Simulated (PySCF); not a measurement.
Gas-phase reaction: Ge2O2 + 3 N2H2 → Ge2H6 + 6 N + O2

Energies from PySCF, thermal terms from the rigid-rotor harmonic-oscillator model, ideal gas at 1 bar. † marks an energy on the PBE0/def2-TZVP geometry and frequencies; other levels use their own. MP2 freezes the core. Open shells (unrestricted): N (multiplicity 4), O2 (multiplicity 3); the rest are closed-shell singlets. Ge: all electrons, no relativistic terms. Ge2O2: computed as isolated molecules; such fragments, hydroxides, amides, oligomers or adducts are transient or little studied in the gas. MP2 isn't extrapolated to the basis-set limit.

MP2/def2-SVP† gives ΔH°(298 K) = 2372 kJ.

### Question
What do PBE0/def2-QZVP†, LDA/def2-TZVP†, PBE0/def2-TZVP give?

### Answer
PBE0/def2-QZVP†: 2632 kJ; LDA/def2-TZVP†: 3275 kJ; PBE0/def2-TZVP: 2611 kJ. For scale, ΔH°(298 K) is 2372 kJ at this level, 2679 kJ at ωB97M-V/def2-TZVP†, and runs from 869 to 3275 kJ over the 19 levels computed.
